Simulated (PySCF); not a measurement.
Calculation: PBE-D3(BJ)/def2-TZVP // B3LYP-D3(BJ)/def2-TZVP run with PySCF. All species are isolated molecules in the gas phase. One relaxed conformer stands for a flexible species; it need not be the lowest. Excitations are Tamm–Dancoff values on a coarser integration grid. The basis has no diffuse functions, so Rydberg states are missing or too high.

Reference species (SMILES): `C=C` (neutral, multiplicity 1).

```json
{
 "S1 excitation (TDA)": "7.77 eV",
 "LUMO": "-0.94 eV",
 "S1–T1 gap (TDA)": "3.16 eV"
}
```

Changed species: `C=CC=O` (C–C–C–O torsion 180°) (X = formyl; the reference has X = H).

Task: Predict the effect on the S1 excitation (TDA), LUMO and S1–T1 gap (TDA).

Result: the S1 excitation (TDA) falls by 4.57 eV, to 3.20 eV; the LUMO decreases by 2.01 eV, to -2.95 eV; the S1–T1 gap (TDA) falls by 2.66 eV, to 0.50 eV.
